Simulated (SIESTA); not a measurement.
SIESTA run on K2S (Imm2, 3 atoms in the cell): self-consistent single point.

Method: LDA PW92, numerical atomic orbitals DZP, PseudoDojo LDA standard norm-conserving potentials (rewritten from UPF to PSML) (SIESTA 5.4.2).

The change in words: 1 x 1 x 1 supercell, one K atom moved by 0.02 angstrom along z. Reference geometry:
```
K2S
1.0
    0.00000     3.68648     3.68648
    3.68648     0.00000     3.68648
    3.68648     3.68648     0.00000
K S
2 1
Cartesian
  1.84324   1.84324   1.84324
  5.52971   5.52971   5.52971
  0.00000   0.00000   0.00000
```

Reference input (self-consistent single point, DFT, LDA PW92, numerical atomic orbitals DZP, PseudoDojo LDA standard norm-conserving potentials (rewritten from UPF to PSML)): XC.functional = LDA; XC.authors = PW92; potentials = PseudoDojo LDA standard; PAO.BasisSize = DZP; PAO.EnergyShift = 0.01 Ry; MeshCutoff = 400 Ry; kgrid.MonkhorstPack = 6 6 6; OccupationFunction = FD; ElectronicTemperature = 232.09 K; MaxSCFIterations = 150; SCF.Mixer.Method = Pulay; SCF.Mixer.Weight = 0.25. This run's input differs from it in these lines:

```diff
@@ -18,3 +18,3 @@
 %block AtomicCoordinatesAndAtomicSpecies
-     0.250000000    0.250000000    0.250000000  1
+     0.252713000    0.252713000    0.247287000  1
      0.750000000    0.750000000    0.750000000  1
```

The program printed (abridged):

```
        iscf     Eharris(eV)        E_KS(eV)     FreeEng(eV)     dDmax    Ef(eV) dHmax(eV)
   scf:    1    -1925.949874    -1929.027092    -1929.027092  0.611125 -5.296991  5.615975
   scf:    2    -1931.008861    -1930.168590    -1930.168590  0.091792 -5.041624  2.010158
   scf:    3    -1930.466635    -1930.389579    -1930.389579  0.059591 -4.721293  0.517867
   scf:    4    -1930.384843    -1930.394958    -1930.394958  0.055722 -5.135533  0.480434
   scf:    5    -1930.401446    -1930.398335    -1930.398335  0.002802 -5.136138  0.374748
   scf:    6    -1930.406195    -1930.403506    -1930.403506  0.009347 -5.138523  0.052690
   scf:    7    -1930.403663    -1930.403609    -1930.403609  0.001359 -5.134487  0.006718
   scf:    8    -1930.403611    -1930.403610    -1930.403610  0.000089 -5.134942  0.004121
   scf:    9    -1930.403611    -1930.403611    -1930.403611  0.000137 -5.135343  0.000143
mix: Pulay -- inversion failed, > SVD [rank/size] 4 / 7
   scf:   10    -1930.403611    -1930.403611    -1930.403611  0.000005 -5.135276  0.000015
SCF Convergence by DM+H criterion
max |DM_out - DM_in|         :     0.0000053447
max |H_out - H_in|      (eV) :     0.0000147231
SCF cycle converged after 10 iterations

Using DM_out to compute the final energy and forces

siesta: E_KS(eV) =            -1930.4036

siesta: E_KS - E_eggbox =     -1930.4036

siesta: Atomic forces (eV/Ang):
     1    0.000000    0.000000   -0.026978
     2   -0.000000    0.000000    0.001887
     3   -0.000000    0.000000    0.025264
   Tot   -0.000000    0.000000    0.000173
   Max    0.026978
   Res    0.012336    sqrt( Sum f_i^2 / 3N )
   Max    0.026978    constrained

Stress tensor Voigt[x,y,z,yz,xz,xy] (kbar):       17.04       17.04       17.05       -0.00       -0.00        0.38
(Free)E + p*V (eV/cell)    -1931.4695
Target enthalpy (eV/cell)    -1930.4036

   [... lines left out ...]
siesta: FreeEng =     -1930.403611
siesta: Cell volume =        100.199112 Ang**3
siesta:         -17.04395547        -16.82938234  kBar
   [... lines left out ...]
               3Pdxy   3Pdyz   3Pdz2   3Pdxz   3Pdx2-y2
   3  6.586   1.727   0.041   1.772   1.772   1.772  -0.171  -0.171  -0.171
              0.005   0.005   0.000   0.005   0.000

mulliken: Qtot =       24.000

Mulliken Atomic Populations:
Atom #   charge [q] valence [e]  Species
     1     0.292808    8.707192  K
     2     0.292813    8.707187  K
     3    -0.585621    6.585621  S
 Total     0.000000
```

The run converged in 10 iterations. Against the reference run the free energy stays essentially unchanged (within 1 meV/atom), the pressure moves little (-1.71 to -1.70 GPa), the largest force goes from 0.000 to 0.027 eV/Å and the gap on the mesh moves little (1.895 to 1.890 eV).

The starting cell has typed, rounded lattice constants, without a prior relaxation at this level. Its lattice was rescaled by up to half a per cent. For this run, on top of that: 1 x 1 x 1 supercell, one K atom moved by 0.02 angstrom along z. Values carry the incompleteness of an atom-centred basis. The basis of the alkali or alkaline-earth atoms may lack their empty d shell, which can raise the gap.
